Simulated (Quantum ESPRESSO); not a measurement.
Habitual settings against a tight run: Cu (P-1, 2 atoms in the cell)

Self-consistent single point.

```yaml
crystal:
  lattice:
    - [2.53410, 0.00000, 0.00000]
    - [-1.26705, 2.19460, 0.00000]
    - [0.00000, 0.00000, 4.11257]
  atoms:
    - { symbol: Cu, position: [0.35772, 0.66720, 0.24522] }
    - { symbol: Cu, position: [0.64228, 0.33280, 0.75478] }
```

Computed with LDA (PZ), PSlibrary PAW (LDA) pseudopotentials (plane waves; Quantum ESPRESSO).

Base settings: ecutwfc = 55 Ry; ecutrho = 330 Ry; occupations = smearing; smearing = fermi-dirac; degauss = 0.0036749 Ry; potentials = {Cu: Cu.pz-dn-kjpaw_psl.1.0.0.UPF}; K_POINTS = automatic 14 14 8 0 0 0; conv_thr = 1e-10 Ry; mixing_beta = 0.3.

Tight run (finer mesh or higher cutoff; not a proven limit): ecutwfc: 55 Ry → 77 Ry; ecutrho: 330 Ry → 462 Ry; conv_thr: 1e-10 Ry → 7.3e-11 Ry; K_POINTS: automatic 14 14 8 0 0 0 → automatic 19 19 11 0 0 0. It gave Fermi level (on the code's own zero) 12.81 eV; pressure -7.74 GPa; largest force (vector length) 0.336 eV/Å.

Quick runs, as changes from the base:
- A: the base itself
- B: ecutwfc: 55 Ry → 33 Ry; ecutrho: 330 Ry → 198 Ry; K_POINTS: automatic 14 14 8 0 0 0 → automatic 3 3 3 0 0 0
- C: ecutwfc: 55 Ry → 33 Ry; ecutrho: 330 Ry → 198 Ry; conv_thr: 1e-10 Ry → 7.3e-06 Ry; K_POINTS: automatic 14 14 8 0 0 0 → automatic 6 6 6 1 1 1
- D: ecutwfc: 55 Ry → 28 Ry; ecutrho: 330 Ry → 168 Ry; conv_thr: 1e-10 Ry → 7.3e-05 Ry; K_POINTS: automatic 14 14 8 0 0 0 → automatic 2 2 2 0 0 0
- E: ecutwfc: 55 Ry → 38 Ry; ecutrho: 330 Ry → 228 Ry; K_POINTS: automatic 14 14 8 0 0 0 → automatic 8 8 8 0 0 0
- F: ecutwfc: 55 Ry → 33 Ry; ecutrho: 330 Ry → 198 Ry; smearing: fermi-dirac → gaussian; degauss: 0.0036749 Ry → 0.036749 Ry; K_POINTS: automatic 14 14 8 0 0 0 → automatic 1 1 1 0 0 0

Energies are extrapolated to zero smearing width, which holds to low order in the width alone (under cold and Methfessel-Paxton smearing the free energy itself is taken).

Dashes: pressure of C, D, not trusted under this conv_thr with d or f elements.

The count of work is k-points × plane waves × bands × iterations; it is no time. 

The starting cell comes from a database of computed structures (which also holds hypothetical and non-ambient phases and stackings), without a prior relaxation at this level. Its atoms were displaced at random from the sites of space group no. 194. Spin polarisation is off. In the base run, with a pressure of about -8 GPa the cell is away from its equilibrium volume at this level.

| run | energy less tight (meV/atom) | pressure less tight (GPa) | largest miss in a force vector (eV/Å) | count of work / tight |
|---|---|---|---|---|
| A | 9.0 | -0.16 | 0.006 | 0.27 |
| B | -98.8 | -8.81 | 0.056 | 0.0023 |
| C | 82.6 | – | 0.015 | 0.031 |
| D | 1830.8 | – | 0.509 | 0.00057 |
| E | 86.4 | 0.36 | 0.007 | 0.051 |
| F | -3787.4 | -30.06 | 0.114 | 0.00023 |

Among the runs at the tight run's level, the energy misses run from 9.0 to 3787.4 meV/atom.
